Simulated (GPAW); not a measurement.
## Worked example: self-consistent single point of CdPd (P1, 2 atoms in the cell) in GPAW

Method of the run: LDA (Perdew-Wang 92), GPAW PAW datasets LDA (gpaw-data 1.0.1) (plane waves; GPAW).

This input was run:

```python
from ase import Atoms
from ase.units import GPa
from gpaw import GPAW

atoms = Atoms(['Cd', 'Pd'],
              cell=[[3.037260, 0.000000, 0.000000],
                    [0.000000, 3.037260, 0.000000],
                    [0.000000, 0.000000, 3.693490]],
              scaled_positions=[[-0.010896, 0.008401, -0.000420],
                                [0.510896, 0.491599, 0.500420]],
              pbc=True)

calc = GPAW(mode={'name': 'pw', 'ecut': 550},
            xc='LDA',
            kpts={'size': (9, 9, 8), 'gamma': True},
            occupations={'name': 'fermi-dirac', 'width': 0.1},
            nbands=-6,
            convergence={'density': 1e-05},
            symmetry={'symmorphic': False, 'tolerance': 0.0005},
            maxiter=120,
            txt='-')

atoms.calc = calc

energy = atoms.get_potential_energy()
print('Energy (eV):', round(energy, 6))
forces = atoms.get_forces()
print('Forces (eV/Ang):')
print(forces.round(5))
stress = atoms.get_stress()
print('Stress (GPa, Voigt):', (stress / GPa).round(4))
```

Output (repeated stretches shortened):

```
Input parameters:
  convergence: {density: 1e-05}
  kpts: {gamma: True,
         size: (9, 9, 8)}
  maxiter: 120
  mode: {ecut: 550,
         name: pw}
  nbands: -6
  occupations: {name: fermi-dirac,
                width: 0.1}
  symmetry: {symmorphic: False,
             tolerance: 0.0005}

species:
  Cd:
    name: Cadmium
    Z: 48.0
    valence: 12
    core: 36
    charge: 0.0
    file: Cd.LDA.gz

    # Using partial waves for Cd as LCAO basis

  Pd:
    name: Palladium
    Z: 46.0
    valence: 16
    core: 30
    charge: 0.0
    file: Pd.LDA.gz

    # Using partial waves for Pd as LCAO basis

Reference energy: -289134.044749  # eV

Spin-paired calculation

Convergence criteria:
 Maximum [total energy] change in last 3 cyles: 0.0005 eV / valence electron
 Maximum integral of absolute [dens]ity change: 1e-05 electrons / valence electron
 Maximum integral of absolute [eigenst]ate change: 4e-08 eV^2 / valence electron
 Maximum number of scf [iter]ations: 120

Symmetries present (total): 1
Symmetries with fractional translations: 0
648 k-points: 9 x 9 x 8 Monkhorst-Pack grid + [0.000000,0.000000,1/16]
325 k-points in the irreducible part of the Brillouin zone
       k-points in crystal coordinates                weights
   0:     0.00000000    0.00000000    0.00000000          1/648
   1:     0.00000000    0.00000000    0.12500000          2/648
   2:     0.00000000    0.00000000    0.25000000          2/648
   [... 7 lines left out ...]
          ...
 324:     0.44444444    0.44444444    0.50000000          2/648

Wave functions: Plane wave expansion
  Cutoff energy: 550.000 eV
  Number of coefficients (min, max): 971, 1030
  Pulay-stress correction: 0.000000 eV/Ang^3 (de/decut=0.000000)

Occupation numbers: Fermi-Dirac:
  width: 0.1000  # eV

Eigensolver

Densities:
  Coarse grid: 18*18*20 grid
  Fine grid: 36*36*40 grid
  Total Charge: 0.000000

Density mixing:
  Method: separate
  Backend: pulay
  Linear mixing parameter: 0.05
  old densities: 5
  Damping of long wavelength oscillations: 50

Hamiltonian:
  XC and Coulomb potentials evaluated on a 36*36*40 grid
  External potential:
    NoExternalPotential

Number of atoms: 2
Number of atomic orbitals: 21
Number of bands in calculation: 20
Number of valence electrons: 28
Bands to converge: occupied

Density initialized from atomic densities
  20 bands from LCAO basis set

Atomic positions and initial magnetic moments

Positions:
   0 Cd    -0.033094    0.025516   -0.001551    ( 0.0000,  0.0000,  0.0000)
   1 Pd     1.551724    1.493114    1.848296    ( 0.0000,  0.0000,  0.0000)

Unit cell:
           periodic     x           y           z      points  spacing
  1. axis:    yes    3.037260    0.000000    0.000000    18     0.1687
  2. axis:    yes    0.000000    3.037260    0.000000    18     0.1687
  3. axis:    yes    0.000000    0.000000    3.693490    20     0.1847

  Lengths:   3.037260   3.037260   3.693490
  Angles:   90.000000  90.000000  90.000000

Effective grid spacing dv^(1/3) = 0.1739

     iter     time        total  log10-change:
                         energy   eigst   dens
iter:   1 --:--:--    -9.177758
iter:   2 --:--:--    -8.699839   -1.77  -1.27
iter:   3 --:--:--    -7.943605   -0.76  -1.32
iter:   4 --:--:--    -7.824378   -2.69  -1.81
iter:   5 --:--:--    -7.860527   -1.71  -1.80
iter:   6 --:--:--    -7.792934   -2.30  -2.34
iter:   7 --:--:--    -7.760320   -2.52  -2.23
iter:   8 --:--:--    -7.755863   -3.92  -2.81
iter:   9 --:--:--    -7.755584c  -4.96  -3.26
iter:  10 --:--:--    -7.755507c  -4.80  -3.41
iter:  11 --:--:--    -7.755508c  -6.21  -3.99
iter:  12 --:--:--    -7.755499c  -6.55  -4.03
iter:  13 --:--:--    -7.755500c  -6.60  -4.21
iter:  14 --:--:--    -7.755500c  -7.02  -4.38
iter:  15 --:--:--    -7.755500c  -7.62c -4.57
iter:  16 --:--:--    -7.755500c  -8.40c -5.40c

Converged after 16 iterations.

Dipole moment: (0.667762, -0.515606, 0.036111) |e|*Ang

Energy contributions relative to reference atoms: (reference = -289134.044749)

Kinetic:         -0.797276
Potential:       -2.043324
External:        +0.000000
XC:              -4.757702
Entropy (-ST):   -0.020001
Local:           -0.147197
SIC:             +0.000000
--------------------------
Free energy:     -7.765500
Extrapolated:    -7.755500

Showing only first 2 kpts
 Kpt  Band  Eigenvalues  Occupancy
  0    12      6.96855    2.00000
  0    13      7.25689    2.00000
  0    14     11.43827    0.00000
  0    15     16.75201    0.00000

  1    12      6.86697    2.00000
  1    13      7.24414    2.00000
  1    14     10.36254    0.00000
  1    15     17.13590    0.00000

Fermi level: 8.67660

No gap
No difference between direct/indirect transitions
Energy (eV): -7.7555

Forces in eV/Ang:
  0 Cd    0.22645   -0.17582    0.01647
  1 Pd   -0.22596    0.17545   -0.01647

Stress tensor:
     0.055764     0.001227    -0.000127
     0.001227     0.055422     0.000098
    -0.000127     0.000098     0.053112
Stress (GPa, Voigt): [ 8.9343  8.8795  8.5095  0.0158 -0.0203  0.1966]
```

The run converged in 16 iterations. GPAW prints stress with tension positive.

The starting cell comes from a database of computed structures (which also holds hypothetical and non-ambient phases and stackings), without a prior relaxation at this level. Its atoms were displaced at random from the sites of space group no. 123. Spin polarisation is off. With a pressure of about -9 GPa the cell is away from its equilibrium volume at this level.

Cost on one core of a shared machine: roughly 2 min.
